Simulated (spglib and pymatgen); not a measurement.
The cell below is in an arbitrary setting: basis, origin, orientation and order of atoms are not standard.

```
Ti3Al2NiC
1.0
    5.72866     5.72866     0.00000
    0.00000     5.72866     5.72866
    0.00000    -5.72866     5.72866
Al C Ni Ti
8 4 4 12
Direct
  0.51183   0.39775   0.81344
  0.01183   0.81355   0.22924
  0.01183   0.48195   0.22924
  0.18023   0.72935   0.81344
  0.68023   0.81355   0.22924
  0.68023   0.81355   0.89764
  0.51183   0.39775   0.14504
  0.18023   0.39775   0.81344
  0.09603   0.10565   0.52134
  0.09603   0.10565   0.02134
  0.59603   0.60565   0.52134
  0.59603   0.10565   0.52134
  0.09603   0.60565   0.52134
  0.59603   0.10565   0.02134
  0.09603   0.60565   0.02134
  0.59603   0.60565   0.02134
  0.34603   0.79169   0.20738
  0.96811   0.16961   0.20738
  0.46811   0.41961   0.45738
  0.84603   0.41961   0.45738
  0.34603   0.16961   0.58530
  0.84603   0.41961   0.83530
  0.72395   0.79169   0.58530
  0.84603   0.04169   0.83530
  0.34603   0.16961   0.20738
  0.84603   0.04169   0.45738
  0.22395   0.04169   0.83530
  0.34603   0.79169   0.58530
```

Find the space group, the conventional cell and the occupied Wyckoff positions.

Cubic, point group m-3m, Pearson symbol cF112; the primitive cell holds 28 atoms. Sites, in one of the equivalent choices of origin:

Space group Fd-3m, origin choice 1 (No. 227); a = b = c = 11.4573 Å, α = β = γ = 90.00°

| atom | site | symmetry | x | y | z |
|---|---|---|---|---|---|
| Ti | 48f | 2.mm | 0.0000 | 0.0000 | 0.1890 |
| Al | 32e | .3m | 0.4171 | 0.4171 | 0.4171 |
| Ni | 16d | .-3m | 0.6250 | 0.6250 | 0.6250 |
| C | 16c | .-3m | 0.1250 | 0.1250 | 0.1250 |

The structure is the DFT-relaxed one (GGA, GGA+U or r2SCAN) of Materials Project entry mp-505538. Analysis: spglib and pymatgen, 0.01 Å.
